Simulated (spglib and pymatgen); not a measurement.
## K2RbBiSe3: a form to analyse

Space group P2₁3 (No. 198); a = b = c = 10.092 Å, α = β = γ = 90.00°

```tsv
atom	site	symmetry	x	y	z
K	4a	.3.	0.3193	0.3193	0.3193
K	4a	.3.	0.8135	0.8135	0.8135
Rb	4a	.3.	0.5718	0.5718	0.5718
Bi	4a	.3.	0.0319	0.0319	0.0319
Se	12b	1	0.0028	0.7768	0.1058
```

Task: Treat the ions as point charges K +1, Rb +1, Bi +3, Se -2: what are the Madelung potentials and the lattice sum per formula unit?

Result: Ewald energy -90.37 eV per K2RbBiSe3 (-8719 kJ/mol). Potentials: K (4a at 0.319, 0.319, 0.319) -8.87 V, K (4a at 0.814, 0.814, 0.814) -8.57 V, Rb (4a) -7.15 V, Bi (4a) -21.32 V, Se (12b) 15.36 V (zero of potential: the cell average). This is the point-charge term alone, without repulsion, polarisation or covalency.

The structure is the DFT-relaxed one (GGA, GGA+U or r2SCAN) of Materials Project entry mp-621964. Worked out with spglib and pymatgen to 0.01 Å.
